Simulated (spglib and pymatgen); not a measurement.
## LaCePt$_{2}$: a form to analyse

```cif
data_Ce2La2Pt4
_chemical_formula_sum 'La2 Ce2 Pt4'
_space_group_name_H-M_alt 'Amm2'
_space_group_IT_number 38
_space_group_name_Hall 'A 2 -2'
_cell_length_a 4.47455
_cell_length_b 3.95781
_cell_length_c 11.16302
_cell_angle_alpha 90.000
_cell_angle_beta 90.000
_cell_angle_gamma 90.000
loop_
_space_group_symop_operation_xyz
  'x, y, z'
  '-x, -y, z'
  '-x, y, z'
  'x, -y, z'
  'x, y+1/2, z+1/2'
  '-x, -y+1/2, z+1/2'
  '-x, y+1/2, z+1/2'
  'x, -y+1/2, z+1/2'
loop_
_atom_site_label
_atom_site_type_symbol
_atom_site_symmetry_multiplicity
_atom_site_Wyckoff_symbol
_atom_site_fract_x
_atom_site_fract_y
_atom_site_fract_z
_atom_site_occupancy
La1 La 2 b 0.50000 0.50000 0.63629 1
Ce1 Ce 2 a 0.00000 0.00000 0.86647 1
Pt1 Pt 2 a 0.00000 0.00000 0.59159 1
Pt2 Pt 2 b 0.50000 0.50000 0.90566 1
```

Problem. Which lines does a powder of this crystal give with Ag Kα radiation (λ = 0.560885 Å)?

Solution. Simulated powder pattern, Ag Kα, λ = 0.560885 Å (kinematic, ideal powder, no thermal factors, no anomalous dispersion; the 30 strongest lines at most, above 1 %, up to 2θ = 30°):

| 2θ (°) | d (Å) | I/Imax (%) | hkl |
|---|---|---|---|
| 5.76 | 5.582 | 9.2 | (002) |
| 8.62 | 3.730 | 11 | (011) |
| 11.23 | 2.865 | 100 | (111) |
| 11.53 | 2.791 | 38 | (004) |
| 11.88 | 2.711 | 5.8 | (013) |
| 13.60 | 2.368 | 21 | (104) |
| 13.89 | 2.319 | 96 | (113) |
| 14.40 | 2.237 | 33 | (200) |
| 16.29 | 1.979 | 24 | (020) |
| 16.58 | 1.945 | 7.1 | (015) |
| 16.81 | 1.919 | 4.6 | (211) |
| 18.09 | 1.783 | 3.8 | (115) |
| 18.49 | 1.746 | 22 | (204) |
| 20.01 | 1.614 | 17 | (024) |
| 21.29 | 1.518 | 13 | (124) |
| 21.81 | 1.482 | 21 | (220) |
| 21.86 | 1.479 | 11 | (017) |
| 22.03 | 1.468 | 6.5 | (215) |
| 23.04 | 1.404 | 14 | (117) |
| 23.37 | 1.385 | 14 | (311) |
| 24.31 | 1.332 | 9.5 | (108) |
| 24.62 | 1.315 | 4.1 | (304) |
| 24.74 | 1.309 | 19 | (224) |
| 24.78 | 1.307 | 19 | (313) |
| 25.78 | 1.257 | 10 | (131) |
| 26.27 | 1.234 | 13 | (217) |
| 27.08 | 1.198 | 15 | (133) |
| 29.04 | 1.119 | 4.4 | (400) |
| 29.40 | 1.105 | 11 | (128) |
| 29.67 | 1.095 | 4.6 | (324) |

Structure: Materials Project mp-1222938, relaxed with DFT. Analysis: spglib and pymatgen, 0.01 Å.
